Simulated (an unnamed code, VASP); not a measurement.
# SiHg2: VASP beside the unnamed code

Aim: how closely do two programs agree when they are given the same cell, functional and k mesh? The cell is generated by rule, not measured, and may not be a known phase. The cell comes out of the VASP series on this material, whose earlier steps may have relaxed, scaled or displaced it; both programs get it as it stands.

Program: the unnamed code. Level of theory: plane waves, with VASP 6.6.1 beside it; band structure at PBEsol, spin-orbit coupling. Results are calculated unless marked as measured.

The structure was built from a prototype and need not be the compound's stable phase.

### Step 1. The structure

Symmetry: Fm-3m, No. 225, cubic system. The conventional cell has a = 5.852 Å, b = 5.852 Å, c = 5.852 Å, α = 90.00°, β = 90.00°, γ = 90.00°. Nearest to Si lie 8 Hg at 2.53 Å. Hg has 4 Si at 2.53 Å nearest. Farther neighbours are not listed.

As a file:

```cif
data_structure
_symmetry_space_group_name_H-M 'Fm-3m'
_symmetry_Int_Tables_number 225
_cell_length_a 5.8516
_cell_length_b 5.8516
_cell_length_c 5.8516
_cell_angle_alpha 90.000
_cell_angle_beta 90.000
_cell_angle_gamma 90.000
_cell_volume 200.36
loop_
_atom_site_label
_atom_site_type_symbol
_atom_site_symmetry_multiplicity
_atom_site_Wyckoff_symbol
_atom_site_fract_x
_atom_site_fract_y
_atom_site_fract_z
_atom_site_occupancy
Si1 Si 4 a 0.00000 0.00000 0.00000 1
Hg1 Hg 8 c 0.25000 0.75000 0.75000 1
```

### Step 2. VASP: band structure, PBEsol, spin-orbit coupling

Levels along a path test the potential and the projectors away from the mesh points.

Lines of VASP's logs that name or quote its potential files are left out.

File INCAR:

```
SYSTEM = SiHg2
PREC = Accurate
ENCUT = 400
EDIFF = 1E-06
NELM = 100
ISMEAR = 0
SIGMA = 0.02
LREAL = .FALSE.
ALGO = Normal
GGA = PS
LNONCOLLINEAR = .TRUE.
MAGMOM = 0 0 0 0 0 0 0 0 0
NBANDS = 40
GGA_COMPAT = .FALSE.
LASPH = .TRUE.
LSORBIT = .TRUE.
LORBIT = 11
LWAVE = .FALSE.
LCHARG = .FALSE.
KPAR = 4
ISIF = 2
```

File POSCAR:

```
SiHg2
1.0
    0.0000000000      2.9257800000      2.9257800000
    2.9257800000      0.0000000000      2.9257800000
    2.9257800000      2.9257800000      0.0000000000
Si Hg
1 2
Direct
    0.0000000000      0.0000000000      0.0000000000
    0.2500000000      0.2500000000      0.2500000000
    0.7500000000      0.7500000000      0.7500000000
```

File KPOINTS:

```
Automatic mesh
0
Gamma
8 8 8
0 0 0
```

File KPOINTS_OPT:

```
Line mode
16
Line-mode
Reciprocal
  0.00000000   0.00000000   0.00000000 GAMMA
  0.50000000   0.00000000   0.50000000 X

  0.50000000   0.00000000   0.50000000 X
  0.50000000   0.25000000   0.75000000 W

  0.50000000   0.25000000   0.75000000 W
  0.37500000   0.37500000   0.75000000 K

  0.37500000   0.37500000   0.75000000 K
  0.00000000   0.00000000   0.00000000 GAMMA

  0.00000000   0.00000000   0.00000000 GAMMA
  0.50000000   0.50000000   0.50000000 L

  0.50000000   0.50000000   0.50000000 L
  0.62500000   0.25000000   0.62500000 U

  0.62500000   0.25000000   0.62500000 U
  0.50000000   0.25000000   0.75000000 W

  0.50000000   0.25000000   0.75000000 W
  0.50000000   0.50000000   0.50000000 L

  0.50000000   0.50000000   0.50000000 L
  0.37500000   0.37500000   0.75000000 K

  0.62500000   0.25000000   0.62500000 U
  0.50000000   0.00000000   0.50000000 X
```

The projector-augmented-wave data sets are Si and Hg (PBE family, release 64).

On the command line:

```console
mpirun -np 4 vasp_ncl
```

Numbers of over 12 decimals in the logs are rounded to 6 here.

What it wrote:

```text
[banner, memory and clock lines left out]
running    4 mpi-ranks, on    1 nodes
 distrk:  each k-point on    1 cores,    4 groups
 distr:  one band on    1 cores,    1 groups

 POSCAR found type information on POSCAR SiHg
 POSCAR found :  2 types and       3 ions
|                                                                             |
|               ----> ADVICE to this user running VASP <----                  |
|                                                                             |
|     You enforced a specific xc type in the INCAR file but a different       |
|     [... a line on the potential file left out ...]
|     I HOPE YOU KNOW WHAT YOU ARE DOING!                                     |
|                                                                             |

 LDA part: xc-table for (Slater+PW92), standard interpolation
 POSCAR, INCAR and KPOINTS ok, starting setup
 FFT: planning ... GRIDC
 FFT: planning ... GRID_SOFT
 FFT: planning ... GRID
 WAVECAR not read
 entering main loop
       N       E                     dE             d eps       ncg     rms          rms(c)
DAV:   1     0.200039653524E+03    0.20004E+03   -0.11898E+04  2320   0.111E+03
DAV:   2     0.856041791422E+00   -0.19918E+03   -0.19099E+03  2504   0.333E+02
DAV:   3    -0.604167695216E+01   -0.68977E+01   -0.68377E+01  2792   0.661E+01
DAV:   4    -0.608051010336E+01   -0.38833E-01   -0.38790E-01  2496   0.468E+00
DAV:   5    -0.608080118982E+01   -0.29109E-03   -0.29107E-03  2744   0.403E-01    0.214E+01
DAV:   6    -0.529482746183E+01    0.78597E+00   -0.16211E+00  2728   0.161E+01    0.140E+01
DAV:   7    -0.524098959229E+01    0.53838E-01   -0.29454E-01  2640   0.385E+00    0.486E+00
DAV:   8    -0.523092119102E+01    0.10068E-01   -0.34177E-02  2584   0.210E+00    0.980E-01
DAV:   9    -0.523071067253E+01    0.21052E-03   -0.78061E-04  2640   0.270E-01    0.231E-01
DAV:  10    -0.523062639792E+01    0.84275E-04   -0.41157E-04  2600   0.244E-01    0.101E-01
DAV:  11    -0.523061585439E+01    0.10544E-04   -0.55499E-05  2672   0.734E-02    0.248E-02
DAV:  12    -0.523061757302E+01   -0.17186E-05   -0.97767E-06  2576   0.284E-02    0.888E-03
DAV:  13    -0.523061720541E+01    0.36762E-06   -0.68582E-07  1472   0.102E-02
   1 F= -.52306172E+01 E0= -.52305694E+01  d E =-.957006E-04  mag=    -0.0000     0.0000     0.0000
 Start KPOINTS_OPT (optional k-point list driver)
k-point batch [1-29\160]
       N       E                     dE             ncg
DAV:   1     0.541928906505E+04   -0.11435E+05     2320
DAV:   2    -0.311250460098E+03   -0.57305E+04     2520
DAV:   3    -0.499185737541E+03   -0.18794E+03     2696
DAV:   4    -0.500248760950E+03   -0.10630E+01     2648
DAV:   5    -0.500256475865E+03   -0.77149E-02     2592
DAV:   6    -0.500256573853E+03   -0.97988E-04     2656
DAV:   7    -0.500256575470E+03   -0.16168E-05     1984
DAV:   8    -0.500256575545E+03   -0.74691E-07     1752
[...]
k-point batch [146-160\160]
       N       E                     dE             ncg
DAV:   1     0.134893709960E+05   -0.10021E+05     1200
DAV:   2     0.105370631709E+05   -0.29523E+04     1312
DAV:   3     0.104462637956E+05   -0.90799E+02     1424
DAV:   4     0.104458980028E+05   -0.36579E+00     1360
DAV:   5     0.104458954502E+05   -0.25525E-02     1376
DAV:   6     0.104458954227E+05   -0.27507E-04     1328
DAV:   7     0.104458954224E+05   -0.32197E-06     1040
```

OUTCAR, selected parts (step 2):

```text
ion  position               nearest neighbor table
   1  0.000  0.000  0.000-   2 2.53   3 2.53   3 2.53   3 2.53   3 2.53   2 2.53   2 2.53   2 2.53

  LATTYP: Found a face centered cubic cell.
 ALAT       =     5.8515600000

 Subroutine GETGRP returns: Found 48 space group operations
 (whereof 48 operations were pure point group operations)

The static configuration has the point symmetry O_h .

 Found     29 irreducible k-points:

   k-points           NKPTS =     29   k-points in BZ     NKDIM =     29   number of bands    NBANDS=     40

   dimension x,y,z NGX =    28 NGY =   28 NGZ =   28
   dimension x,y,z NGXF=    56 NGYF=   56 NGZF=   56

   ENCUT  =  400.0 eV  29.40 Ry    5.42 a.u.   6.75  6.75  6.75*2*pi/ulx,y,z

   NELECT =      28.0000    total number of electrons

 k-points in reciprocal lattice and weights: Automatic mesh
   0.00000000  0.00000000  0.00000000       0.002
   0.12500000  0.00000000  0.00000000       0.016
   0.25000000  0.00000000  0.00000000       0.016
   0.37500000  0.00000000  0.00000000       0.016
   0.50000000  0.00000000  0.00000000       0.008
   0.12500000  0.12500000  0.00000000       0.012
   0.25000000  0.12500000  0.00000000       0.047
   0.37500000  0.12500000  0.00000000       0.047
   0.50000000  0.12500000  0.00000000       0.047
[...]
-0.37500000  0.50000000  0.12500000       0.023
  -0.25000000  0.50000000  0.25000000       0.012

 average (electrostatic) potential at core
       1 -83.0436       2 -37.6131       3 -37.6131

 E-fermi :   7.3426

 k-point     1 :       0.0000    0.0000    0.0000
  band No.  band energies     occupation
    ...
     20       0.5846      1.00000
     21       0.5846      1.00000
     22       0.5846      1.00000
     23       7.1289      1.00000
     24       7.1289      1.00000
     25       7.8957      0.00000
     26       7.8957      0.00000
     27       8.9251      0.00000
     28       8.9251      0.00000
     29       9.0728      0.00000
    ...

 k-point     2 :       0.1250    0.0000    0.0000
  band No.  band energies     occupation
    ...
     20       0.3910      1.00000
     21       0.4231      1.00000
     22       0.4231      1.00000
     23       5.7795      1.00000
     24       5.7795      1.00000
     25       7.5156      0.00000
     26       7.5156      0.00000
     27       7.9823      0.00000
     28       7.9823      0.00000
     29       8.3072      0.00000
    ...

 k-point     3 :       0.2500    0.0000    0.0000
  band No.  band energies     occupation
    ...
     22       0.0381      1.00000
     23       3.1955      1.00000
     24       3.1955      1.00000
     25       7.3265      0.87249
     26       7.3265      0.87249
     27       7.6162      0.00000
     28       7.6162      0.00000
     29       7.7712      0.00000
     30       7.7712      0.00000
     31       9.7001      0.00000
    ...

  Total       11.8943447     11.8943447     11.8943447      0.0000000      0.0000000      0.0000000
  in kB      380.4487017    380.4487017    380.4487017      0.0000000      0.0000000      0.0000000
  external PRESSURE =     380.4487017 kB  Pullay stress =       0.0000000 kB

  energy-cutoff  :      400.00
  volume of cell :       50.09
      direct lattice vectors                 reciprocal lattice vectors
     0.000000000  2.925780000  2.925780000    -0.170894599  0.170894599  0.170894599
     2.925780000  0.000000000  2.925780000     0.170894599 -0.170894599  0.170894599
     2.925780000  2.925780000  0.000000000     0.170894599  0.170894599 -0.170894599

 POSITION                                       TOTAL-FORCE (eV/Angst)
 -----------------------------------------------------------------------------------
      0.00000      0.00000      0.00000        -0.000000      0.000000      0.000000
      1.46289      1.46289      1.46289        -0.000000     -0.000000     -0.000000
      4.38867      4.38867      4.38867         0.000000      0.000000      0.000000
 -----------------------------------------------------------------------------------
    total drift:                                0.000000      0.000000      0.000000

  FREE ENERGIE OF THE ION-ELECTRON SYSTEM (eV)
  ---------------------------------------------------
  free  energy   TOTEN  =        -5.2306172054 eV

  energy  without entropy=       -5.2305215048  energy(sigma->0) =       -5.23056936

 Spin-Orbit-Coupling matrix elements
 Ion:    1  E_soc:     -0.0002216
 Ion:    2  E_soc:     -0.6960016
 Ion:    3  E_soc:     -0.6960016

 total charge
# of ion       s       p       d       tot
------------------------------------------
    1        0.787   0.889   0.000   1.676
    2        0.880   0.671   9.314  10.865
    3        0.880   0.671   9.314  10.865
--------------------------------------------------
tot          2.548   2.231  18.627  23.406

 magnetization (x)
# of ion       s       p       d       tot
------------------------------------------
    1        0.000  -0.000   0.000   0.000
    2       -0.000   0.000   0.000   0.000
    3       -0.000   0.000   0.000   0.000
--------------------------------------------------
tot         -0.000   0.000   0.000   0.000

 magnetization (y)
# of ion       s       p       d       tot
------------------------------------------
    1       -0.000   0.000   0.000  -0.000
    2        0.000   0.000   0.000   0.000
    3        0.000   0.000   0.000   0.000
--------------------------------------------------
tot         -0.000   0.000   0.000  -0.000

 magnetization (z)
# of ion       s       p       d       tot
------------------------------------------
    1       -0.000  -0.000   0.000  -0.000
    2        0.000   0.000   0.000   0.000
    3        0.000   0.000   0.000   0.000
--------------------------------------------------
tot         -0.000   0.000   0.000   0.000

[... 3 further parts left out ...]
```

The run ends at a pressure of 38.04 GPa.

(Part 1 of 2 ends here.)

[Lines on the potential files, build, host, timing and source positions are cut from VASP's logs without a mark.]

[Logs are printed without paths, hosts, clocks, repeated set-up lines and the standing remarks that a program may print on its own settings, such as how far it seeks lower states.]

[Hosts, paths, dates, database ids (printed as entryN), source tags and the programs' standing remarks are cut or masked in the printed files.]
